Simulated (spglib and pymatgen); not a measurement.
A powder of TmSc(BO$_{3}$)$_{2}$ is trigonal.

Simulated powder pattern, Cu Kα1, λ = 1.54056 Å (kinematic, ideal powder, no thermal factors, no anomalous dispersion; the 18 strongest lines at most, above 1 %, up to 2θ = 90°):

```json
[
 {"2θ (°)": "16.66", "I/Imax (%)": "29"},
 {"2θ (°)": "21.73", "I/Imax (%)": "52"},
 {"2θ (°)": "23.80", "I/Imax (%)": "92"},
 {"2θ (°)": "30.80", "I/Imax (%)": "100"},
 {"2θ (°)": "35.21", "I/Imax (%)": "20"},
 {"2θ (°)": "36.80", "I/Imax (%)": "34"},
 {"2θ (°)": "40.64", "I/Imax (%)": "33"},
 {"2θ (°)": "43.14", "I/Imax (%)": "12"},
 {"2θ (°)": "44.30", "I/Imax (%)": "30"},
 {"2θ (°)": "48.72", "I/Imax (%)": "18"},
 {"2θ (°)": "50.57", "I/Imax (%)": "24"},
 {"2θ (°)": "50.74", "I/Imax (%)": "45"},
 {"2θ (°)": "57.96", "I/Imax (%)": "9.4"},
 {"2θ (°)": "58.90", "I/Imax (%)": "23"},
 {"2θ (°)": "62.58", "I/Imax (%)": "19"},
 {"2θ (°)": "66.28", "I/Imax (%)": "14"},
 {"2θ (°)": "76.31", "I/Imax (%)": "11"},
 {"2θ (°)": "86.44", "I/Imax (%)": "11"}
]
```

Task: Assign Miller indices and find the cell.

Result: Centring R, a = b = 4.8810 Å, c = 15.9520 Å, α = β = 90.00°, γ = 120.00°. Lines: 16.66° (0003), 21.73° (1 0 -1 1), 23.80° (0 1 -1 2), 30.80° (1 0 -1 4), 35.21° (0 1 -1 5), 36.80° (1 1 -2 0), 40.64° (2 -1 -1 3)+(1 1 -2 3), 43.14° (0 2 -2 1), 44.30° (2 0 -2 2), 48.72° (0 2 -2 4), 50.57° (0 1 -1 8), 50.74° (1 1 -2 6)+(2 -1 -1 6), 57.96° (2 1 -3 1)+(3 -1 -2 1), 58.90° (1 2 -3 2)+(3 -2 -1 2), 62.58° (2 1 -3 4)+(3 -1 -2 4), 66.28° (3 0 -3 0), 76.31° (3 -2 -1 8)+(1 2 -3 8), 86.44° (4 -3 -1 4)+(1 3 -4 4). The structure behind the pattern has space group R-3, hexagonal axes (No. 148); the lines alone need not fix it.

Structure: Materials Project mp-1216586, relaxed with DFT. (spglib and pymatgen; tolerance 0.01 Å.)
